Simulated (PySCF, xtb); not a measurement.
C2H3BF2O, SMILES [C@H]1(F)B(F)OC1.

Harmonic wavenumbers (cm⁻¹) from GFN2-xTB (xtb 6.7.1) at its own minimum, in rising order: 162, 184, 313, 420, 571, 599, 764, 905, 1006, 1037, 1097, 1110, 1133, 1149, 1241, 1290, 1411, 1447, 2945, 2992, 2997.

**Question.** What does B3LYP-D3(BJ)/def2-SVP (PySCF) give at its own minimum? (An estimate is asked for; the answer gives what the named calculation found.)

**Answer.** 145, 189, 351, 450, 625, 642, 810, 888, 958, 1042, 1142, 1157, 1186, 1199, 1315, 1405, 1469, 1552, 3065, 3075, 3143. Paired by order, the mean absolute difference is 57 cm⁻¹ and the zero-point energies are 35.4 and 36.9 kcal/mol.
